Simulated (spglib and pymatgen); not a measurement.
Space group Immm (No. 71); a = 4.3170 Å, b = 9.6162 Å, c = 12.3410 Å, α = 90.00°, β = 90.00°, γ = 90.00°

```tsv
atom	site	symmetry	x	y	z
Dy	4i	mm2	0.0000	0.0000	0.3178
Dy	2a	mmm	0.0000	0.0000	0.0000
Co	8l	m..	0.0000	0.2729	0.1074
Co	4h	m2m	0.0000	0.1955	0.5000
Sn	8l	m..	0.0000	0.3410	0.3231
Sn	2d	mmm	0.0000	0.5000	0.0000
```

**Question.** List all atoms of the conventional cell.

**Answer.** 28 atoms, in fractional coordinates:

```
atom       x       y       z
----  ------  ------  ------
Dy    0.0000  0.0000  0.3178
Dy    0.0000  0.0000  0.6822
Dy    0.5000  0.5000  0.1822
Dy    0.5000  0.5000  0.8178
Dy    0.0000  0.0000  0.0000
Dy    0.5000  0.5000  0.5000
Co    0.0000  0.2729  0.1074
Co    0.0000  0.2729  0.8926
Co    0.0000  0.7271  0.1074
Co    0.0000  0.7271  0.8926
Co    0.5000  0.2271  0.3926
Co    0.5000  0.2271  0.6074
Co    0.5000  0.7729  0.3926
Co    0.5000  0.7729  0.6074
Co    0.0000  0.1955  0.5000
Co    0.0000  0.8045  0.5000
Co    0.5000  0.3045  0.0000
Co    0.5000  0.6955  0.0000
Sn    0.0000  0.3410  0.3231
Sn    0.0000  0.3410  0.6769
Sn    0.0000  0.6590  0.3231
Sn    0.0000  0.6590  0.6769
Sn    0.5000  0.1590  0.1769
Sn    0.5000  0.1590  0.8231
Sn    0.5000  0.8410  0.1769
Sn    0.5000  0.8410  0.8231
Sn    0.0000  0.5000  0.0000
Sn    0.5000  0.0000  0.5000
```

Coordinates from mp-20703 of the Materials Project (computed, not measured). By spglib and pymatgen, symprec 0.01 Å.
